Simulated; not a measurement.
Worked example: self-consistent single point of CuZn (P4mm, 2 atoms in the cell) in the unnamed code.

Method of the run: PBE, PAW files (plane waves; the unnamed code).

```xyz
2
Lattice="2.9411 0.0000 0.0000 0.0000 2.9411 0.0000 0.0000 0.0000 2.9411" Properties=species:S:1:pos:R:3 pbc="T T T"
Zn     1.4706     1.4706     1.5206
Cu     0.0000     0.0000     0.0000
```

Reference input (self-consistent single point, DFT, PBE, plane waves, PAW files): basis.ecutwfc = 420 eV; kpoints.mp_grid.grid = 11 11 11; hamiltonian.xc = pbe; hamiltonian.pseudopotentials = {kind: paw} (the program's default PAW files); scf.occupations.method = gaussian; scf.occupations.width = 0.1 eV. This run's input differs from it in these lines:

Input for the unnamed code:
```diff
@@ -11,3 +11,3 @@
 kpoints:
-  mp_grid: { grid: [11, 11, 11] }
+  mp_grid: { grid: [33, 33, 33] }
 hamiltonian:
```

The program printed (abridged):

```
SCF iter   1: F=—  HF=-9946.281613 eV  |F-HF|=—  |Δ(HF+E_count)|=         —  Δρ=2.87e-1  dr2=1.40e1  ethr=3.10e-3  ⟨swp⟩=5.1  Hψ=252247  notcnv=0
all-band conjugate gradients solve this SCF's bands
preconditioner: auto → none
SCF iter   2: F=—  HF=-9945.021027 eV  |F-HF|=—  |Δ(HF+E_count)|=    1.26e0  Δρ=1.52e-1  dr2=4.38e0  ethr=3.10e-3  ⟨swp⟩=2.0  Hψ=96964  notcnv=0  defer=891
   [... lines left out ...]
SCF iter   7: F=—  HF=-9944.385119 eV  |F-HF|=—  |Δ(HF+E_count)|=   1.69e-4  Δρ=8.53e-4  dr2=1.32e-4  ethr=3.66e-6  ⟨swp⟩=1.1  Hψ=51212  notcnv=0  defer=1000
SCF iter   8: F=—  HF=-9944.385097 eV  |F-HF|=—  |Δ(HF+E_count)|=   2.18e-5  Δρ=4.60e-5  dr2=3.97e-7  ethr=4.26e-7  ⟨swp⟩=2.0  Hψ=57864  notcnv=0  defer=1000
SCF iter   9: F=—  HF=-9944.385095 eV  |F-HF|=—  |Δ(HF+E_count)|=   1.82e-6  Δρ=4.51e-6  dr2=3.60e-9  ethr=3.23e-10  ⟨swp⟩=7.5  Hψ=235641  notcnv=0
SCF iter  10: F=-9944.385095 eV  HF=-9944.385095 eV  |F-HF|=3.04e-10  |Δ(HF+E_count)|=  2.69e-10  Δρ=1.78e-6  dr2=5.60e-10  ethr=1.16e-11  ⟨swp⟩=1.2  Hψ=143606  notcnv=0
SCF 1 converged in 10 iterations: F = -9944.385095 eV  dr2 = 5.60e-10
Free energy (F): -9944.385095 eV
Internal energy: -9944.382467 eV  (E = F + TS)
E sigma→0 (E₀):  -9944.383781 eV
Entropy (-TS):   -0.002628 eV (-1.314 meV/atom)
Fermi energy:    14.363167 eV
--- Forces (eV/Å), atoms counted from 1 ---
  atom   1  Zn     0.00000000     0.00000000    -0.24374570
  atom   2  Cu    -0.00000000     0.00000000     0.24375151
--- Stress (GPa, compression-positive) ---
        2.944034       0.000000       0.000000
        0.000000       2.944034       0.000000
        0.000000       0.000000       2.794384
  P = ⅓ Tr σ = 2.8942 GPa (28.942 kbar)
  The stress holds the Pulay correction. Without it, at fixed plane waves, as pw.x and ABINIT print it: P = 2.7430 GPa
```

The run converged in 10 iterations. Against the reference run the free energy goes up by 2.5 meV/atom, the pressure goes from 2.72 to 2.89 GPa and the largest force moves little (0.246 to 0.244 eV/Å).

The starting cell has typed, rounded lattice constants, without a prior relaxation at this level. Its lattice was rescaled by up to half a per cent. One atom was moved a little off its site on purpose. Spin polarisation is off. The unnamed code's pressure includes its estimate of the finite-basis (Pulay) stress.

Cost on one core of a shared machine: roughly 90 s.
